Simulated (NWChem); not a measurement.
A series in which one site is exchanged, each optimised at B3LYP/6-31G* with NWChem, gas phase unless a solvent is named. Pople sets run with spherical d functions. This build's default masses of Se (78.918 u) and Br (79.917 u) are each other's, which moves their modes by up to 0.6 %.

A: Fc1ccc(Br)o1 (C$_{4}$H$_{2}$BrFO; site = Br)
B: Fc1ccc(F)o1 (C4H2F2O; site = F)
C: Fc1ccc(Cl)o1 (C$_{4}$H$_{2}$ClFO; site = Cl)
D: c1c(F)occ1 (C$_{4}$H$_{3}$FO; site = H)

### Question
Rank them by dipole (D), B3LYP/6-31G*, lowest first.

### Answer
D (1.57), B (1.65), A (1.70), C (1.76)
